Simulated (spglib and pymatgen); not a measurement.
## KPH₂O₄ structure problem

An unreduced description of a crystal follows.

```
KPH2O4
1.0
    3.00751    -0.15624    -5.42044
   -9.31879    -2.04026   -12.79287
   -9.77899     2.47957   -13.17849
H K O P
8 4 16 4
Direct
  0.72357   0.88778   0.52436
  0.77887   0.56578   0.03036
  0.22357   0.87578   0.03636
  0.27887   0.56578   0.53036
  0.33417   0.25578   0.02436
  0.77887   0.56578   0.53036
  0.27887   0.56578   0.03036
  0.83417   0.24378   0.53636
  0.87767   0.21168   0.01866
  0.18007   0.94328   0.51866
  0.37767   0.18828   0.54206
  0.68007   0.91988   0.04206
  0.93237   0.95418   0.82506
  0.23517   0.56538   0.60826
  0.62537   0.17738   0.23566
  0.30507   0.07668   0.82916
  0.42647   0.68108   0.86306
  0.75267   0.45728   0.32916
  0.92647   0.34648   0.69766
  0.73517   0.72118   0.95246
  0.13127   0.45048   0.19766
  0.82257   0.41038   0.10826
  0.80507   0.67428   0.73156
  0.63127   0.78508   0.36306
  0.32257   0.56618   0.45246
  0.12537   0.58798   0.32506
  0.43237   0.54358   0.73566
  0.25267   0.05488   0.23156
  0.39337   0.72768   0.49306
  0.16437   0.40388   0.56766
  0.66437   0.47848   0.99306
  0.89337   0.65308   0.06766
```

### Question
What is the symmetry of this crystal? Give space group, standard cell and sites.

### Answer
Monoclinic, point group 2/m, Pearson symbol mP32; the primitive cell holds 32 atoms. Sites, in one of the equivalent choices of origin:

Space group P2₁/c (No. 14); a = 6.2009 Å, b = 4.5595 Å, c = 14.4859 Å, α = γ = 90.00°, β = 92.03°

```json
[
 {"atom": "K", "site": "4e", "symmetry": "1", "x": "0.2330", "y": "0.4883", "z": "0.3658"},
 {"atom": "H", "site": "2c", "symmetry": "-1", "x": "0.0000", "y": "0.0000", "z": "0.5000"},
 {"atom": "H", "site": "4e", "symmetry": "1", "x": "0.2607", "y": "0.9940", "z": "0.1840"},
 {"atom": "H", "site": "2d", "symmetry": "-1", "x": "0.5000", "y": "0.0000", "z": "0.5000"},
 {"atom": "P", "site": "4e", "symmetry": "1", "x": "0.2609", "y": "0.4627", "z": "0.1246"},
 {"atom": "O", "site": "4e", "symmetry": "1", "x": "0.3359", "y": "0.2012", "z": "0.1903"},
 {"atom": "O", "site": "4e", "symmetry": "1", "x": "0.0956", "y": "0.3327", "z": "0.0520"},
 {"atom": "O", "site": "4e", "symmetry": "1", "x": "0.1634", "y": "0.7053", "z": "0.1831"},
 {"atom": "O", "site": "4e", "symmetry": "1", "x": "0.5338", "y": "0.0779", "z": "0.4225"}
]
```

Coordinates from mp-24262 of the Materials Project (computed, not measured). (spglib and pymatgen; tolerance 0.01 Å.)
